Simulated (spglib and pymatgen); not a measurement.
```
CELL_PARAMETERS angstrom
     -4.19916     4.19916     4.19916
      4.19916    -4.19916     4.19916
      4.19916     4.19916    -4.19916
ATOMIC_POSITIONS crystal
  Ce 0.50000 0.00000 0.59720
  Ce 0.00000 0.09720 0.50000
  Ce 0.90280 0.90280 0.90280
  Ce 0.09720 0.50000 0.00000
  Ce 0.00000 0.59720 0.50000
  Ce 0.50000 0.00000 0.09720
  Ce 0.59720 0.50000 0.00000
  Ce 0.40280 0.40280 0.40280
  C  0.79342 0.25000 0.04342
  C  0.75000 0.29342 0.54342
  C  0.70658 0.75000 0.45658
  C  0.25000 0.20658 0.95658
  C  0.04342 0.79342 0.25000
  C  0.54342 0.75000 0.29342
  C  0.45658 0.70658 0.75000
  C  0.95658 0.25000 0.20658
  C  0.25000 0.04342 0.79342
  C  0.29342 0.54342 0.75000
  C  0.75000 0.45658 0.70658
  C  0.20658 0.95658 0.25000
```

**Question.** Convert this structure to an XYZ file.

**Answer.** 
```xyz
20
Lattice="-4.1992 4.1992 4.1992 4.1992 -4.1992 4.1992 4.1992 4.1992 -4.1992" Properties=species:S:1:pos:R:3 pbc="T T T"
Ce     0.4082     4.6073    -0.4082
Ce     2.5077     1.6914    -1.6914
Ce     3.7910     3.7910     3.7910
Ce     1.6914    -1.6914     2.5077
Ce     4.6073    -0.4082     0.4082
Ce    -1.6914     2.5077     1.6914
Ce    -0.4082     0.4082     4.6073
Ce     1.6914     1.6914     1.6914
C     -2.0996     2.4642     4.1992
C      0.3647     4.1992     2.0996
C      2.0996     1.7349     4.1992
C      3.8345     4.1992    -2.0996
C      4.1992    -2.0996     2.4642
C      2.0996     0.3647     4.1992
C      4.1992     2.0996     1.7349
C     -2.0996     3.8345     4.1992
C      2.4642     4.1992    -2.0996
C      4.1992     2.0996     0.3647
C      1.7349     4.1992     2.0996
C      4.1992    -2.0996     3.8345
```

Structure: Materials Project mp-20181, relaxed with DFT. Analysis: spglib and pymatgen, 0.01 Å.
